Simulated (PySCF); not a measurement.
Gas-phase reaction: NbOCl3 + Cl2 + H2 = NbCl5 + H2O

Method: PySCF energies plus ideal-gas RRHO corrections (1 bar). † marks an energy on the PBE0/def2-TZVP geometry and frequencies; other levels use their own. CCSD(T) freezes the core. All species are closed-shell singlets. Nb: scalar-relativistic def2 core potential, no spin-orbit coupling. CCSD(T) isn't extrapolated to the basis-set limit. Warning, large T1 diagnostic: NbCl5, NbOCl3 (CCSD(T)/def2-SVP†).

CCSD(T)/def2-SVP† gives ΔH°(298 K) = -181 kJ.

Problem. What do PBE0/def2-SVP†, PBE0/def2-TZVP, PBE0/def2-QZVP† give?

Solution. PBE0/def2-SVP†: -219 kJ; PBE0/def2-TZVP: -193 kJ; PBE0/def2-QZVP†: -203 kJ. For scale, ΔH°(298 K) is -181 kJ at this level, -184 kJ at ωB97M-V/def2-TZVP†, and runs from -312 to -150 kJ over the 17 levels computed.
